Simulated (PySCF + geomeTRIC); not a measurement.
All values below come from TPSSh-D3(BJ)/def2-TZVP (PySCF + geomeTRIC). fastk is a local helper that only speeds up exchange builds. No frequencies were computed at this level.

```python
import json, numpy as np
from pyscf import gto, dft
from fastk import lowrank_exchange
atoms = """
Al    -0.000436     0.563496    -0.000001
H     -1.334406    -0.282780     0.000005
H      1.334841    -0.280715    -0.000004
"""
def scf(charge, spin, dm0=None):
    mol = gto.M(atom=atoms, basis='def2-tzvp', ecp={}, charge=charge, spin=spin, verbose=3, max_memory=3780)
    mf = dft.KS(mol, xc='tpssh').density_fit(auxbasis="def2-universal-jkfit")
    mf.disp = 'd3bj'
    mf.grids.level = 3
    mf.conv_tol = 1e-8
    mf.max_cycle = 60
    mf.kernel(dm0)
    if not mf.converged:
        mf = mf.newton().run(mf.mo_coeff, mf.mo_occ).undo_soscf()
    return mf
mf = scf(0, 1)
lowrank_exchange(mf)  # same exchange matrices as the stock routine, built faster for response steps
mo, _, stable, _ = mf.stability(return_status=True)
if not stable:
    mf.kernel(mf.make_rdm1(mo, mf.mo_occ))
del mf.get_jk
from pyscf.geomopt.geometric_solver import kernel as optimize
path = []
done, mol = optimize(mf, maxsteps=80, assert_convergence=False, callback=lambda env: path.append((env["energy"], bool(env["g_scanner"].converged))))
res = dict(converged=bool(done and path[-1][1]), energy=path[-1][0], path=[e for e, c in path], xyz=mol.atom_coords(unit="Angstrom").tolist(), nao=mol.nao)
json.dump(res, open("result.json", "w"))
```

Output:

```
converged SCF energy = -243.584932692229  <S^2> = 0.75172896  2S+1 = 2.0017282
<class 'pyscf.df.df_jk.DFUKS'> wavefunction is stable in the internal stability analysis
Geometry optimization cycle 1
converged SCF energy = -243.584932692372  <S^2> = 0.75173006  2S+1 = 2.0017293
cycle 1: E = -243.584932692  dE = -243.585  norm(grad) = 0.00841516
Geometry optimization cycle 2
converged SCF energy = -243.585230206015  <S^2> = 0.75182342  2S+1 = 2.0018226
cycle 2: E = -243.585230206  dE = -0.000297514  norm(grad) = 0.000970115
Geometry optimization cycle 3
converged SCF energy = -243.585239491531  <S^2> = 0.7518216  2S+1 = 2.0018208
cycle 3: E = -243.585239492  dE = -9.28552e-06  norm(grad) = 0.000435811
Geometry optimization cycle 4
converged SCF energy = -243.585240425228  <S^2> = 0.75181692  2S+1 = 2.0018161
cycle 4: E = -243.585240425  dE = -9.33697e-07  norm(grad) = 6.87118e-05
Geometry optimization cycle 5
converged SCF energy = -243.5852404378  <S^2> = 0.7518161  2S+1 = 2.0018153
cycle 5: E = -243.585240438  dE = -1.25722e-08  norm(grad) = 7.69775e-06
<class 'geometric.internal.Distance'> : 2
<class 'geometric.internal.Angle'> : 1
<class 'geometric.internal.TranslationX'> : 1
<class 'geometric.internal.TranslationY'> : 1
<class 'geometric.internal.TranslationZ'> : 1
<class 'geometric.internal.RotationA'> : 1
<class 'geometric.internal.RotationB'> : 1
<class 'geometric.internal.RotationC'> : 1
Step    0 : Gradient = 4.858e-03/5.555e-03 (rms/max) Energy = -243.5849326924
Step    1 : Displace = 2.471e-02/2.995e-02 (rms/max) Trust = 1.000e-01 (=) Grad = 5.601e-04/6.920e-04 (rms/max) E (change) = -243.5852302060 (-2.975e-04) Quality = 1.079
Step    2 : Displace = 5.111e-03/5.429e-03 (rms/max) Trust = 1.414e-01 (+) Grad = 2.516e-04/3.511e-04 (rms/max) E (change) = -243.5852394915 (-9.286e-06) Quality = 1.247
Step    3 : Displace = 1.680e-03/1.919e-03 (rms/max) Trust = 2.000e-01 (+) Grad = 3.967e-05/4.380e-05 (rms/max) E (change) = -243.5852404252 (-9.337e-07) Quality = 1.090
Step    4 : Displace = 9.737e-05/1.249e-04 (rms/max) Trust = 2.828e-01 (+) Grad = 4.444e-06/5.059e-06 (rms/max) E (change) = -243.5852404378 (-1.257e-08) Quality = 1.161
Converged! =D
```

Cost: about 50 core-seconds (a rough figure).
